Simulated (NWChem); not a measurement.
System meant: GeSiH5OCl; SMILES [OH][Ge@@H]([SiH3])[Cl]

Here is an NWChem input.

```
start job
memory heap 200 mb stack 900 mb global 1100 mb
geometry units angstroms noautoz
  O      1.768576    -0.210709    -0.925874
  Ge     0.515738     0.045897     0.305136
  Si    -0.630738     2.040762    -0.296595
  Cl    -0.912018    -1.597377     0.185088
  H      2.257134    -1.033287    -0.805140
  H      1.128413    -0.061155     1.717055
  H     -1.175125     1.869986    -1.673543
  H     -1.743060     2.249850     0.676045
  H      0.306116     3.202010    -0.247206
end
basis spherical
  * library def2-svp
end
dft
  xc xpbe96 cpbe96
  iterations 4
  mulliken
end
task dft energy
```

End of the output:

```
    Atom       Charge   Shell Charges
 -----------   ------   -------------------------------------------------------
    1 O    8     8.19   1.97  0.89  0.61  2.68  2.02  0.01
    2 Ge  32    31.89   2.00  2.00  1.94  0.81  0.36  5.99  5.82  1.36  1.05  7.80  2.05  0.72
    3 Si  14    13.73   2.00  1.94  0.70  0.36  5.82  1.34  1.39  0.18
    4 Cl  17    17.03   2.00  1.96  1.05  0.80  5.82  2.24  3.15  0.02
    5 H    1     0.91   0.56  0.17  0.18
    6 H    1     1.06   0.61  0.42  0.03
    7 H    1     1.05   0.62  0.40  0.03
    8 H    1     1.06   0.63  0.41  0.03
    9 H    1     1.07   0.63  0.41  0.03

 center of mass
 --------------
 x =   0.03370009 y =  -0.09761665 z =   0.03472124

 moments of inertia (a.u.)
 ------------------
         911.267280701257          -0.000000000000           0.000000000000
          -0.000000000000         523.524973806329           0.000000000000
           0.000000000000           0.000000000000        1252.173004215182

     Multipole analysis of the density
     ---------------------------------

     L   x y z        total         alpha         beta         nuclear
     -   - - -        -----         -----         ----         -------
     0   0 0 0     -0.000000    -38.000000    -38.000000     76.000000

     1   1 0 0      0.261718      0.130859      0.130859      0.000000
     1   0 1 0      0.197915      0.098957      0.098957      0.000000
     1   0 0 1      0.340691      0.170346      0.170346     -0.000000

     2   2 0 0    -36.915447   -134.649454   -134.649454    232.383462
     2   1 1 0     -3.520430      6.942982      6.942982    -17.406394
     2   1 0 1      0.698752      1.125452      1.125452     -1.552152
     2   0 2 0    -37.504011   -237.763200   -237.763200    438.022390
     2   0 1 1      0.414454      1.727322      1.727322     -3.040190
     2   0 0 2    -38.528942    -47.024479    -47.024479     55.520017

 ------------------------------------------------------------------------
 dft energy failed                                                                                  0
 ------------------------------------------------------------------------
 ------------------------------------------------------------------------
  current input line :
    22: task dft energy
 ------------------------------------------------------------------------
 ------------------------------------------------------------------------
 This type of error is most commonly associated with calculations not reaching convergence criteria
 ------------------------------------------------------------------------
 For more information see the NWChem manual at https://nwchemgit.github.io

0:dft energy failed:Received an Error in Communication
```

Task: Can this run be used? If not, why, and what is the fix?

Result: Convergence was not reached. Cause: the SCF was allowed too few iterations. This input runs:
```
start job
memory heap 200 mb stack 900 mb global 1100 mb
geometry units angstroms noautoz
  O      1.768576    -0.210709    -0.925874
  Ge     0.515738     0.045897     0.305136
  Si    -0.630738     2.040762    -0.296595
  Cl    -0.912018    -1.597377     0.185088
  H      2.257134    -1.033287    -0.805140
  H      1.128413    -0.061155     1.717055
  H     -1.175125     1.869986    -1.673543
  H     -1.743060     2.249850     0.676045
  H      0.306116     3.202010    -0.247206
end
basis spherical
  * library def2-svp
end
dft
  xc xpbe96 cpbe96
  iterations 150
  mulliken
end
task dft energy
```
It converges to -2903.68576 Ha (PBE/def2-SVP).
